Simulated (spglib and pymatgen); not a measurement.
Simulated powder pattern, Cu Kα, λ = 1.54184 Å (kinematic, ideal powder, no thermal factors, no anomalous dispersion; the 14 strongest lines at most, above 1 %, up to 2θ = 90°):

```csv
2θ (°),I/Imax (%)
13.64,100
24.31,5.7
30.51,14
33.69,27
34.51,12
38.78,6.6
41.29,18
42.66,11
43.80,12
44.46,8.2
46.30,32
52.29,11
64.85,6.9
70.20,5.7
```

Task: To which candidate does the pattern belong?
A. Mo3S4, R-3, hexagonal axes (No. 148), a = b = 9.2889 Å, c = 10.9841 Å, α = β = 90.00°, γ = 120.00°
B. Sb2S3, Pnma (No. 62), a = 11.8001 Å, b = 3.8447 Å, c = 11.3671 Å, α = β = γ = 90.00°
C. MoS2, P-6m2 (No. 187), a = b = 3.1841 Å, c = 17.3346 Å, α = β = 90.00°, γ = 120.00°
D. ZnS, P3m1 (No. 156), a = b = 3.8085 Å, c = 31.1364 Å, α = β = 90.00°, γ = 120.00°

Result: A, Mo3S4, R-3, hexagonal axes (No. 148), a = b = 9.2889 Å, c = 10.9841 Å, α = β = 90.00°, γ = 120.00°

Other candidates: ZnS, DFT-relaxed, Materials Project mp-557308; MoS2, DFT-relaxed, Materials Project mp-1023924; Sb2S3, DFT-relaxed, Materials Project mp-2809.

Coordinates from mp-2164 of the Materials Project (computed, not measured). (spglib and pymatgen; tolerance 0.01 Å.)
